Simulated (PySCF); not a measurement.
Gas-phase reaction: 2 AlCl + 2 H → AlHCl2 + AlH

Method: PySCF energies plus ideal-gas RRHO corrections (1 bar). † marks an energy on the PBE0/def2-TZVP geometry and frequencies; other levels use their own. CCSD(T) freezes the core. 6-31G* has spherical d functions here. Open shells (unrestricted): H (multiplicity 2); the rest are closed-shell singlets. AlHCl2: computed as isolated molecules; such fragments, hydroxides, amides, oligomers or adducts are transient or little studied in the gas. CCSD(T) isn't extrapolated to the basis-set limit; its ΔH°(298 K) is -424.4 kJ in def2-SVP and -438.4 kJ in def2-TZVPP. The harmonic model lacks anharmonicity and excited electronic states, which grow with temperature; levels with a mode under 35 cm⁻¹ are left out.

ΔH° and ΔS° at 298 K: BLYP/def2-TZVP† -414 kJ, -209 J/K; CCSD(T)/def2-TZVPP† -438 kJ, -209 J/K; HF/6-31G* -336 kJ, -211 J/K.

With the heat capacities included, give log10 K (1 bar) at 500, 600, 800, 1600, 1800 K from BLYP/def2-TZVP†, CCSD(T)/def2-TZVPP†, HF/6-31G*.


```json
[
 {"T (K)": "500", "BLYP/def2-TZVP†": "32.2", "CCSD(T)/def2-TZVPP†": "34.8", "HF/6-31G*": "23.9"},
 {"T (K)": "600", "BLYP/def2-TZVP†": "24.9", "CCSD(T)/def2-TZVPP†": "27.1", "HF/6-31G*": "18.0"},
 {"T (K)": "800", "BLYP/def2-TZVP†": "15.8", "CCSD(T)/def2-TZVPP†": "17.4", "HF/6-31G*": "10.6"},
 {"T (K)": "1600", "BLYP/def2-TZVP†": "2.0", "CCSD(T)/def2-TZVPP†": "2.8", "HF/6-31G*": "-0.6"},
 {"T (K)": "1800", "BLYP/def2-TZVP†": "0.5", "CCSD(T)/def2-TZVPP†": "1.2", "HF/6-31G*": "-1.9"}
]
```
